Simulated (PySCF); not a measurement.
# Worked example: oscillator strength and radiative lifetime

FH₂NZn, SMILES [NH2][Zn][F].

Coordinates come from a PBE-D3(BJ)/def2-TZVP optimisation. The values are those of a single conformer.

TDDFT-CAM-B3LYP/def2-SVPD (PySCF 2.14.0) puts the first singlet state with f over 0.02 at 5.23 eV (vertical), with the transition dipole (-0.457, -0.556, 0.000) in atomic units.

Q: Find the oscillator strength, the wavelength and the radiative lifetime that this transition would have in vacuum if emission retraced absorption.

A: 
|μ|² = 0.5180 au, so |μ| = 1.83 D. ΔE = 5.23/27.211 = 0.1922 hartree. f = (2/3) ΔE |μ|² = 0.066 (the program prints 0.066).
λ = 1239.84/5.23 = 237 nm; ν = 42183 cm⁻¹.
Einstein's coefficient A = 0.6670 ν² f s⁻¹ (ν in cm⁻¹) = 7.9e7 s⁻¹, so τ = 1/A = 13 ns. This state is S1. The figure is the radiative limit of this one transition; relaxation, internal conversion, crossing to triplets and a medium change what is measured.
